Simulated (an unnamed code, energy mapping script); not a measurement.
# EuP2Pd2: exchange couplings from total energies

Aim: the exchange couplings of EuP2Pd2 from the energies of a few collinear orders, and the ordering temperature that they give.

Main program and level: unnamed code; PBE with U = 4.8 eV on Eu f, standard search for lower states, JTH files; plane waves, collinear spin, no spin–orbit coupling.

### Step 1. The starting structure

It takes space group I4/mmm (No. 139, tetragonal). Conventional cell: a = 4.186 Å, b = 4.186 Å, c = 9.797 Å, α = 90.00°, β = 90.00°, γ = 90.00°. Nearest to Eu lie 10 P at 3.16 to 3.80 Å and 8 Pd at 3.22 Å. Nearest to P lie 1 P at 2.20 Å and 4 Pd at 2.49 Å and 5 Eu at 3.16 to 3.80 Å. Nearest to Pd lie 4 P at 2.49 Å and 4 Pd at 2.96 Å and 4 Eu at 3.22 Å. Farther neighbours are not listed.

The cell comes from a database of computed structures, and need not be the one that the compound takes in experiment.

A Hubbard U penalises fractional filling of the shell. It raises the cost of virtual hops to the neighbours, so couplings that rest on such hops usually weaken. Settings are also changed on purpose: standard search for lower states, JTH files.

### Step 2. A first run with parallel moments

One run in the crystal's own cell, under PBE with U = 5.4 eV on Eu f, shows which elements keep a moment. Transition or f elements with 0.3 μB or more enter the spin model; moments induced on other atoms do not.

Input file input.yaml:

```yaml
crystal:
  lattice:
    - [-2.09318484, 2.09318484, 4.898702292]
    - [2.09318484, -2.09318484, 4.898702292]
    - [2.09318484, 2.09318484, -4.898702292]
  atoms:
    - { symbol: Eu, position: [0.0, 0.0, 0.0], spin: 7.0 }
    - { symbol: P, position: [0.38753094, 0.38753094, 0.0] }
    - { symbol: P, position: [0.61246906, 0.61246906, 0.0] }
    - { symbol: Pd, position: [0.25, 0.75, 0.5] }
    - { symbol: Pd, position: [0.75, 0.25, 0.5] }
magnetization:
  spin_polarized: true
kpoints:
  mp_grid: { grid: [13, 13, 13] }
hamiltonian:
  xc: pbe
  hubbard: { sites: [{ species: Eu, l: f, u_eff: 5.4 }] }
scf:
  occupations: { method: fermi_dirac, width: 0.1 }
output:
  eigenvalues: true
```

Launch:

```
> dft run input.yaml --threads 2 --pin off --max-ram 5120MiB --backend cpu --events-out ev --progress --plain --runs-dir out
```

Numbers of over 12 decimals in the logs are rounded to 6 here.

What it wrote:

```text
Eu: projections on atomic orbitals take those of the free atom [Kr 4d10] 4f7 5s2 5p6 5d0 6s2, of charge +0.00 (hamiltonian.pseudopotentials.projection_atoms); the dataset's partial waves leave at most 1.0e-3 of an orbital's norm unspanned inside its sphere
P: projections on atomic orbitals take those of the free atom [Ne] 3s2 3p3, of charge +0.00 (hamiltonian.pseudopotentials.projection_atoms); the dataset's partial waves leave at most 1.0e-7 of an orbital's norm unspanned inside its sphere
Pd: projections on atomic orbitals take those of the free atom [Ar 3d10] 4s2 4p6 4d10, of charge +0.00 (hamiltonian.pseudopotentials.projection_atoms); the dataset's partial waves leave at most 1.0e-5 of an orbital's norm unspanned inside its sphere
Engine: dft, aarch64-unknown-linux-gnu
Pseudopotentials: kind: paw
Pseudopotential: Eu, paw, valence charge 17, recommended cutoff 420 eV (normal), Eu.paw
Pseudopotential: P, paw, valence charge 5, recommended cutoff 420 eV (normal), P.paw
Pseudopotential: Pd, paw, valence charge 18, recommended cutoff 420 eV (normal), Pd.paw
Functional definition: PBE
  parameter kappa = 0.804
  parameter beta = 0.066725
  exchange = pbe_x(kappa = kappa, mu = beta*pi^2/3)
  correlation = pbe_c(beta = beta)
Crystal: 5 atoms, lattice volume = 85.853 Å³
Basis set: ecut = 420 eV, 1661 PW (Γ)
Bands: 45, of which v1, the nominal top of the filled ones, is band 32 counted from 1 (31 counted from 0)
Symmetry: 16 space group operations
Space group: I4/mmm (ITA 139), of the structure as read, at distance tolerance 4.4e-5 Å
Magnetic group: BNS 139.531 (UNI 1191), of the structure as read, at distance tolerance 4.4e-5 Å
k-points: 196 of 2197
Non-local potential: Eu, projectors of the file, l = 0: 3, l = 1: 2, l = 2: 2, l = 3: 3
Non-local potential: P, projectors of the file, l = 0: 2, l = 1: 2, l = 2: 2
Non-local potential: Pd, projectors of the file, l = 0: 2, l = 1: 2, l = 2: 2, l = 3: 1
PAW form: soft (Blöchl's): semilocal exchange-correlation on the pseudo side does not see the compensation charge
PAW one-centre angular grid: Eu, 590 points (default); XC on 64 Gauss nodes
PAW one-centre angular grid: P, 110 points (default); XC on 64 Gauss nodes
PAW one-centre angular grid: Pd, 590 points (default); XC on 64 Gauss nodes
Initial density: superposition of atomic densities (chi_scale 0.1, normalization cell, long waves kept (reshape's long-wave potential 0.00 eV rms))
Initial wavefunctions: pseudopotential atomic-orbital guess
Functional: x = pbe(κ = 0.804, μ = 0.219515), c = pbe(β = 0.066725)
[...]
SCF iter   3: F=—  HF=-24227.705966 eV  |F-HF|=—  |Δ(HF+E_count)|=   2.63e-4  Δρ=1.33e-4 (↑1.33e-4 ↓1.06e-4)  dr2=9.75e-5  dr2_m=2.45e-7  M=6.958 μB ∫|m|=7.130 μB  β_m=0.32  ethr=4.63e-8  ⟨swp⟩=2.5  Hψ=31293  notcnv=0  defer=5
SCF iter   4: F=—  HF=-24227.705950 eV  |F-HF|=—  |Δ(HF+E_count)|=   1.60e-5  Δρ=7.66e-5 (↑5.17e-5 ↓7.66e-5)  dr2=3.07e-5  dr2_m=7.72e-7  M=6.957 μB ∫|m|=7.129 μB  β_m=0.65  ethr=4.63e-8  ⟨swp⟩=2.0  Hψ=22966  notcnv=0  defer=5
SCF iter   5: F=—  HF=-24227.705941 eV  |F-HF|=—  |Δ(HF+E_count)|=   9.64e-6  Δρ=5.00e-5 (↑5.00e-5 ↓2.09e-5)  dr2=2.01e-6  dr2_m=5.07e-7  M=6.957 μB ∫|m|=7.129 μB  β_m=0.82  ethr=4.63e-8  ⟨swp⟩=2.2  Hψ=24794  notcnv=0  defer=5
SCF iter   6: F=—  HF=-24227.705941 eV  |F-HF|=—  |Δ(HF+E_count)|=   5.78e-7  Δρ=2.64e-5 (↑2.64e-5 ↓1.95e-5)  dr2=1.67e-6  dr2_m=4.42e-8  M=6.957 μB ∫|m|=7.129 μB  β_m=0.74  ethr=3.19e-9  ⟨swp⟩=2.0  Hψ=29276  notcnv=0  defer=5
SCF iter   7: F=-24227.705941 eV  HF=-24227.705941 eV  |F-HF|=3.78e-9  |Δ(HF+E_count)|=   3.34e-7  Δρ=3.10e-6 (↑3.10e-6 ↓2.36e-6)  dr2=2.18e-8  dr2_m=2.74e-9  M=6.957 μB ∫|m|=7.129 μB  ethr=1.59e-10  ⟨swp⟩=4.8  Hψ=74692  notcnv=0
SCF 1 converged in 7 iterations: F = -24227.705941 eV  dr2 = 2.18e-8
[...]
SCF converged after 16 iterations (9 of them in the search for the orbital order of the open f shells)
Magnetization: 6.9567 μB (34.9784 up, 28.0216 down)
Absolute magnetization: 7.1295 μB (∫|ρ↑−ρ↓|, with the PAW one-centre terms)
Spin contamination: 0.1204 ħ² per cell (⟨S²⟩ above its minimum at these occupations)
Per-site moments (μB) at R_I (Å): [(6.855581, 1.302941), (-0.019845, 0.909072), (-0.019845, 0.909072), (-0.015099, 1.026871), (-0.015099, 1.026871)]
Free energy (F): -24227.705941 eV
Harris-Foulkes:  -24227.705941 eV  (|F-HF|=3.78e-9)
Internal energy: -24227.643139 eV  (E = F + TS)
E sigma→0 (E₀):  -24227.674540 eV
Entropy (-TS):   -0.062802 eV (-12.560 meV/atom)
Fermi energy:    15.337913 eV
--- Per-component energies (eV) ---
  E_band       = -315.631708
  E_kinetic    = 1529.206622
  E_local      = -6695.207079  (includes V_loc(G=0)·N_el)
  E_nonlocal   = 975.337971
  E_hartree    = 2773.259062
  E_xc         = -642.479192
  E_vxc        = -754.457283  (∫ρ·V_xc dr)
  E_hubbard    = 0.235884  (on-site DFT+U / exact-exchange correction)
  E_vhub       = -18.289935  (the Hubbard potential's part of the band-sum identity)
  E_paw        = -15028.898008  (= ΣΔE_a)
  E_vpaw       = -898.734579  (= ΣTr[D̂ρ^β])
  E_aug_tail   = 0.000410  (compensation charges beyond the density's cutoff)
  E_ewald      = -7139.098809
  E_smearing   = -0.062802  (= −TS)
  E_closure    = -0.000000  (closes the sum)
  Σ components = -24227.705941   (vs F -24227.705941, Δ=0.00e0)
--- Band table (eV; the first three rows and the last of 392) ---
  k-point 0 ↑: bands = [... 28 lower, 13.9120, 13.9471, 13.9633, 13.9633, 14.0873, 14.1533, 15.2265, 15.6515, ... 9 higher]
  k-point 1 ↑: bands = [... 28 lower, 13.9327, 13.9561, 13.9570, 13.9952, 14.0776, 14.4185, 14.8155, 15.3519, ... 9 higher]
  k-point 2 ↑: bands = [... 28 lower, 13.9267, 13.9390, 13.9450, 14.0558, 14.1149, 14.4253, 14.6390, 14.8784, ... 9 higher]
  k-point 195 ↓: bands = [... 28 lower, 16.8949, 17.8096, 17.8196, 18.3102, 18.9422, 19.1405, 20.1535, 20.3339, ... 9 higher]
Occupation matrices written to <dir>
```

Wall time 2.5 min (2 threads of Arm Neoverse V1, shared host); peak memory 1.4 GiB.

Spin moment in the sphere by atom:

```csv
atom,spin moment in the sphere (μB)
Eu1,6.86
P2,-0.02
P3,-0.02
Pd4,-0.02
Pd5,-0.02
```

The run ends ferromagnetic; Eu carries the moments.

### Step 3. Order 1: parallel, cell A of 10 atoms

The parallel order is the zero of energy for this cell and mesh.

Input file input.yaml:

```yaml
crystal:
  lattice:
    - [4.18636968, 0.0, 0.0]
    - [2.09318484, -2.09318484, -4.898702292]
    - [2.09318484, 6.27955452, -4.898702292]
  atoms:
    - { symbol: Eu, position: [0.0, 0.0, 0.0], spin: 7.0 }
    - { symbol: Eu, position: [0.0, 0.5, 0.5], spin: 7.0 }
    - { symbol: P, position: [0.38753094, 0.41870359, 0.80623453] }
    - { symbol: P, position: [0.38753094, 0.91870359, 0.30623453] }
    - { symbol: P, position: [0.61246906, 0.08129641, 0.69376547] }
    - { symbol: P, position: [0.61246906, 0.58129641, 0.19376547] }
    - { symbol: Pd, position: [0.75, 0.625, 0.875] }
    - { symbol: Pd, position: [0.75, 0.125, 0.375] }
    - { symbol: Pd, position: [0.25, 0.375, 0.125] }
    - { symbol: Pd, position: [0.25, 0.875, 0.625] }
magnetization:
  spin_polarized: true
kpoints:
  mp_grid: { grid: [10, 10, 10] }
hamiltonian:
  xc: pbe
  hubbard: { sites: [{ species: Eu, l: f, u_eff: 4.8 }] }
  pseudopotentials: { kind: paw, source: jth }
scf:
  occupations: { method: fermi_dirac, width: 0.1 }
  lower_state_search: standard
output:
  eigenvalues: true
```

What it wrote:

```text
Warning: <dir> the checks of this Eu dataset prove no rule for summing its radial tables, as where they were carried onto another mesh than they were made on, and Gregory's rule is taken, under which a leading mesh point left out moves its sums only by what lay on the interval it spanned. That does not make them correct, and they differ from Quantum ESPRESSO's on this file; a re-export a fraction of a mesh step off can move them. hamiltonian.pseudopotentials.radial_quadrature: simpson_from_first_knot sums it by `pw.x`'s rule; on a PAW file no value gives `pw.x`'s numbers. What more to know: hamiltonian.pseudopotentials.radial_quadrature, in the input reference
Warning: <dir> the checks of this P dataset prove no rule for summing its radial tables, as where they were carried onto another mesh than they were made on, and Gregory's rule is taken, under which a leading mesh point left out moves its sums only by what lay on the interval it spanned. That does not make them correct, and they differ from Quantum ESPRESSO's on this file; a re-export a fraction of a mesh step off can move them. hamiltonian.pseudopotentials.radial_quadrature: simpson_from_first_knot sums it by `pw.x`'s rule; on a PAW file no value gives `pw.x`'s numbers. What more to know: hamiltonian.pseudopotentials.radial_quadrature, in the input reference
Warning: <dir> the checks of this Pd dataset prove no rule for summing its radial tables, as where they were carried onto another mesh than they were made on, and Gregory's rule is taken, under which a leading mesh point left out moves its sums only by what lay on the interval it spanned. That does not make them correct, and they differ from Quantum ESPRESSO's on this file; a re-export a fraction of a mesh step off can move them. hamiltonian.pseudopotentials.radial_quadrature: simpson_from_first_knot sums it by `pw.x`'s rule; on a PAW file no value gives `pw.x`'s numbers. What more to know: hamiltonian.pseudopotentials.radial_quadrature, in the input reference
Warning: basis.ecutrho_ratio 4 (ecutrho = 4440 eV, dense FFT grid 48×64×90): the grid does not resolve the core-correction charge of Pd (measure 0.09 e/Å^2.5); warned from 0.08. The energy and each atom's force then go with where the atoms sit on the grid: [figures from the program's tests cut] If this deck is also warned that a cutoff or its ratio is below what is recommended, mend that before anything below. First try basis.xc_grid, which is 1 on this run (the dense grid itself), where it is not refused (2, then 3). Above 1 the core-correction charge is laid on the exchange–correlation grid, and this warning is never given, whether or not the level is enough: [rest of the remark cut]
Eu: projections on atomic orbitals take those of the free atom [Kr 4d10] 4f7 5s2 5p6 5d0 6s2, of charge +0.00 (hamiltonian.pseudopotentials.projection_atoms); the dataset's partial waves leave at most 9.4e-4 of an orbital's norm unspanned inside its sphere
P: projections on atomic orbitals take those of the free atom [Ne] 3s2 3p3, of charge +0.00 (hamiltonian.pseudopotentials.projection_atoms); the dataset's partial waves leave at most 2.7e-9 of an orbital's norm unspanned inside its sphere
Pd: projections on atomic orbitals take those of the free atom [Ar 3d10] 4s2 4p6 4d10 5s0, of charge +0.00 (hamiltonian.pseudopotentials.projection_atoms); the dataset's partial waves leave at most 1.1e-4 of an orbital's norm unspanned inside its sphere
Engine: dft, aarch64-unknown-linux-gnu
Pseudopotentials: kind: paw
Pseudopotential: Eu, paw, valence charge 17, recommended cutoff 690 eV (normal), Eu.paw
Pseudopotential: P, paw, valence charge 5, recommended cutoff 840 eV (normal), P.paw
Pseudopotential: Pd, paw, valence charge 18, recommended cutoff 1110 eV (normal), Pd.paw
Functional definition: PBE
  parameter kappa = 0.804
  parameter beta = 0.066725
  exchange = pbe_x(kappa = kappa, mu = beta*pi^2/3)
  correlation = pbe_c(beta = beta)
Error: memory limit exceeded: the `cold-start seed` phase needs 16.28 GiB against the run's memory maximum of 5.00 GiB; largest carriers: wavefunctions 10.18 GiB, hubbard atomic tables 5.45 GiB, unmodelled-tail allowance 0.30 GiB, plane-wave basis 0.25 GiB, ion tables 0.06 GiB; a later phase of this entry needs more than this one; wavefunction blocks cannot be spilled: the DFT+U terms tabulate every k-point at once
with nothing else changed it takes a maximum of at least 16.29 GiB, with nothing to spare, and 17.92 GiB leaves up to a tenth: --max-ram 17.92GiB where that set the maximum, else more of the term that did, and with no share typed, where 17.92 GiB is over 0.88 of the host's memory or its container's limit, a share of 0.88 or more that holds the maximum too (--max-ram-frac F), where one does; The budget is ten eleventh [...]
```

Run time: 25 s. Hardware: 2 threads; peak memory 6 GiB.

The run ended with an error.

The program's message: “Error: memory limit exceeded: the `cold-start seed` phase needs 16.28 GiB against the run's memory maximum of 5.00 GiB; largest carriers: wavefunctions 10.18 GiB, hubbard atomic tables 5.45 GiB, unmod …”

(Part 1 of 2 ends here.)

[Logs and program files are shortened in this print: banners, set-up blocks, solver, clock and traceback lines can be left out without a mark of their own.]

[Logs are printed without paths, hosts, clocks, repeated set-up lines and the standing remarks that a program may print on its own settings, such as how far it seeks lower states.]

[Hosts, paths, dates, database ids (printed as entryN), source tags and the programs' standing remarks are cut or masked in the printed files.]

[Where a cell is said to come from a database of computed structures, the database is the Materials Project.]
